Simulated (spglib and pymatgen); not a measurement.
Space group Pnma (No. 62); a = 11.5204 Å, b = 7.8122 Å, c = 7.2830 Å, α = β = γ = 90.00°

| atom | site | symmetry | x | y | z |
|---|---|---|---|---|---|
| Gd | 8d | 1 | 0.1775 | 0.0019 | 0.9718 |
| Hf | 4c | .m. | 0.0063 | 0.7500 | 0.4263 |
| S | 8d | 1 | 0.0896 | 0.0354 | 0.3370 |
| S | 4c | .m. | 0.3175 | 0.2500 | 0.1619 |
| S | 4c | .m. | 0.0041 | 0.7500 | 0.0549 |
| S | 4c | .m. | 0.2065 | 0.2500 | 0.6834 |

Primitive lattice vectors (Å):
```
11.5204   0.0000   0.0000
 0.0000   7.8122   0.0000
 0.0000   0.0000   7.2830
```

Give the reciprocal lattice vectors (with 2π) and the volume of the Brillouin zone.

rows in 1/Å:
```
0.5454  0.0000  0.0000
0.0000  0.8043  0.0000
0.0000  0.0000  0.8627
```

Zone volume 0.3784 Å⁻³.

How many irreducible k-points remain of a Γ-centred 4×6×6 mesh, with time reversal?

48 of 144.

Structure: Materials Project mp-1195809, relaxed with DFT. Worked out with spglib and pymatgen to 0.01 Å.
